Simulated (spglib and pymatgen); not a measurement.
Total pair distribution g(r) of the ideal crystal, all pairs weighted alike, broadened by a Gaussian of σ = 0.08 Å:

| r (Å) | g(r) |
|---|---|
| 2.2 | 0.00 |
| 2.3 | 0.01 |
| 2.4 | 0.29 |
| 2.5 | 2.49 |
| 2.6 | 4.60 |
| 2.7 | 2.19 |
| 2.8 | 1.60 |
| 2.9 | 1.49 |
| 3.0 | 0.43 |
| 3.1 | 0.03 |
| 3.2 | 0.00 |
| 3.3 | 0.00 |
| 3.4 | 0.00 |
| 3.5 | 0.00 |
| 3.6 | 0.00 |
| 3.7 | 0.00 |
| 3.8 | 0.00 |
| 3.9 | 0.00 |
| 4.0 | 0.12 |
| 4.1 | 1.24 |
| 4.2 | 3.36 |
| 4.3 | 3.52 |
| 4.4 | 2.69 |
| 4.5 | 1.67 |
| 4.6 | 0.83 |
| 4.7 | 1.24 |
| 4.8 | 1.16 |
| 4.9 | 0.84 |
| 5.0 | 1.23 |
| 5.1 | 2.44 |
| 5.2 | 2.96 |
| 5.3 | 1.83 |
| 5.4 | 0.37 |
| 5.5 | 0.02 |
| 5.6 | 0.00 |
| 5.7 | 0.00 |
| 5.8 | 0.00 |
| 5.9 | 0.05 |
| 6.0 | 0.50 |

Question: To which candidate does the pair distribution belong?
A. Sn(SbTe2)2, R-3m, hexagonal axes (No. 166), a = b = 4.3611 Å, c = 42.6653 Å, α = β = 90.00°, γ = 120.00°
B. SnTePt, P2₁3 (No. 198), a = b = c = 6.5456 Å, α = β = γ = 90.00°
C. Cu2SnTe3, Imm2 (No. 44), a = 4.4099 Å, b = 13.0936 Å, c = 6.1137 Å, α = β = γ = 90.00°
D. Ni6SnTe2, I4mm (No. 107), a = b = 3.7950 Å, c = 19.3626 Å, α = β = γ = 90.00°

Answer: C, Cu2SnTe3, Imm2 (No. 44), a = 4.4099 Å, b = 13.0936 Å, c = 6.1137 Å, α = β = γ = 90.00°

Other candidates: Sn(SbTe2)2, DFT-relaxed, Materials Project mp-27947; Ni6SnTe2, DFT-relaxed, Materials Project mp-1219797; SnTePt, DFT-relaxed, Materials Project mp-1218898.

Coordinates from mp-13089 of the Materials Project (computed, not measured). (spglib and pymatgen; tolerance 0.01 Å.)
